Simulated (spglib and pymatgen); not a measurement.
Space group Pnma (No. 62); a = 11.731 Å, b = 3.654 Å, c = 10.276 Å, α = 90.00°, β = 90.00°, γ = 90.00°

```json
[
 {"atom": "Tb", "site": "4c", "symmetry": ".m.", "x": "0.2032", "y": "0.2500", "z": "0.9168"},
 {"atom": "Co", "site": "4c", "symmetry": ".m.", "x": "0.0105", "y": "0.7500", "z": "0.2847"},
 {"atom": "Co", "site": "4c", "symmetry": ".m.", "x": "0.4880", "y": "0.2500", "z": "0.4063"},
 {"atom": "Co", "site": "4c", "symmetry": ".m.", "x": "0.1759", "y": "0.2500", "z": "0.2207"},
 {"atom": "Co", "site": "4c", "symmetry": ".m.", "x": "0.1976", "y": "0.2500", "z": "0.6176"},
 {"atom": "Co", "site": "4c", "symmetry": ".m.", "x": "0.4324", "y": "0.2500", "z": "0.0330"},
 {"atom": "P", "site": "4c", "symmetry": ".m.", "x": "0.1119", "y": "0.2500", "z": "0.4186"},
 {"atom": "P", "site": "4c", "symmetry": ".m.", "x": "0.3697", "y": "0.2500", "z": "0.2288"},
 {"atom": "P", "site": "4c", "symmetry": ".m.", "x": "0.1085", "y": "0.7500", "z": "0.1021"}
]
```

Primitive lattice vectors (Å):
```
11.7306   0.0000   0.0000
 0.0000   3.6538   0.0000
 0.0000   0.0000  10.2762
```

Compute the reciprocal basis b1, b2, b3 (a_i·b_j = 2π δ_ij).

rows in 1/Å:
```
0.5356  0.0000  0.0000
0.0000  1.7196  0.0000
0.0000  0.0000  0.6114
```

Zone volume 0.5632 Å⁻³.

How many irreducible k-points remain of a Γ-centred 4×10×4 mesh, with time reversal?

54 of 160.

Coordinates from mp-1196894 of the Materials Project (computed, not measured). By spglib and pymatgen, symprec 0.01 Å.
